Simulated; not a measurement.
Unnamed-code run on MoS₂ (P1, 3 atoms in the cell): self-consistent single point.

Method: PBE0, PAW files made with PBE (plane waves; the unnamed code).

```yaml
crystal:
  lattice:
    - [1.59215, 0.91923, 6.48210]
    - [-1.59215, 0.91923, 6.48210]
    - [0.00000, -1.83846, 6.48210]
  atoms:
    - { symbol: Mo, position: [0.98925, 0.00590, 0.00312] }
    - { symbol: S, position: [0.42363, 0.40411, 0.41088] }
    - { symbol: S, position: [0.25313, 0.25601, 0.25202] }
```

Reference input (self-consistent single point, DFT, PBE0, plane waves, PAW files made with PBE): basis.ecutwfc = 420 eV; kpoints.mp_grid.grid = 5 5 5; hamiltonian.xc = pbe0; hamiltonian.pseudopotentials = {kind: paw} (the program's default PAW files); scf.occupations.method = fixed. This run's input differs from it in these lines:

Input for the unnamed code:
```diff
@@ -11,3 +11,3 @@
 basis:
-  ecutwfc: 420.0
+  ecutwfc: 335.0
 kpoints:
```

Output, abridged:

```
   [... inner SCF lines left out ...]
SCF 1 stopped early in 8 iterations: F = -6762.796950 eV  dr2 = 1.68e-6
Functional: x = 0.75 pbe(κ = 0.804, μ = 0.2195149727645171) + 0.25 exact, c = pbe(β = 0.06672455060314922)
Exchange kernel: α = 0.2500, full range, Wigner–Seitz truncation, v(0) = 11918.6066 eV·Å³, q-mesh 5×5×5, nearest image of the exchange supercell L = 15.92 Å, …
SCF 2 stopped early in 8 iterations: F = -6765.784425 eV  dr2 = 3.18e-6
hybrid outer 1: dexx = +1.405e-2 eV, tail = 2.32e-5 eV
Exchange kernel: α = 0.2500, full range, Wigner–Seitz truncation, v(0) = 11918.6066 eV·Å³, q-mesh 5×5×5, nearest image of the exchange supercell L = 15.92 Å, …
SCF 3 converged in 5 iterations: F = -6765.784332 eV  dr2 = 1.31e-9
hybrid outer 2: dexx = +5.554e-7 eV, tail = 1.00e-8 eV, Δε = 1.42e-3 eV (about 3.53e-5 eV left of the loop's levels), ΔF = 2.47e-3 eV/Å (tail 9.25e-4)
hybrid SCF converged: 2 outer / 13 inner (+8 warm-up), last move |dexx| = 5.55e-7 eV, tail = 1.00e-8 eV
Stability not checked (fock_operator)
Free energy (F): -6765.784332 eV
Frozen-core exchange: fock
Internal energy: -6765.784332 eV  (E = F + TS)
E sigma→0 (E₀):  -6765.784332 eV
Fermi energy:    9.059819 eV
--- Forces (eV/Å), atoms counted from 1 ---
  atom   1  Mo     0.85235991     0.33785476     0.30891571
  atom   2  S     -0.59903413    -0.17984581    -0.36767285
  atom   3  S     -0.25331674    -0.15799469     0.05885307
--- Stress (GPa, compression-positive) ---
       -3.160410       0.589826      -1.504730
        0.589826      -3.610815      -0.105007
       -1.504730      -0.105007      -1.076821
  P = ⅓ Tr σ = -2.6160 GPa (-26.160 kbar)
  The stress holds the Pulay correction. Without it, at fixed plane waves, as pw.x and ABINIT print it: P = -3.0757 GPa
```

The run converged, with 21 iterations in all over 3 SCF loops. Against the reference run the free energy goes up by 5.8 meV/atom, the pressure moves little (-2.65 to -2.62 GPa), the largest force hardly changes (0.967 to 0.968 eV/Å) and the gap on the mesh stays at 2.477 eV.

The starting cell comes from a database of computed structures (which also holds hypothetical and non-ambient phases and stackings), without a prior relaxation at this level. Its atoms were displaced at random from the sites of space group no. 160. The unnamed code's pressure includes its estimate of the finite-basis (Pulay) stress. The cutoff lies below the one recommended for these files.

Cost on one core of a shared machine: roughly 50 s.
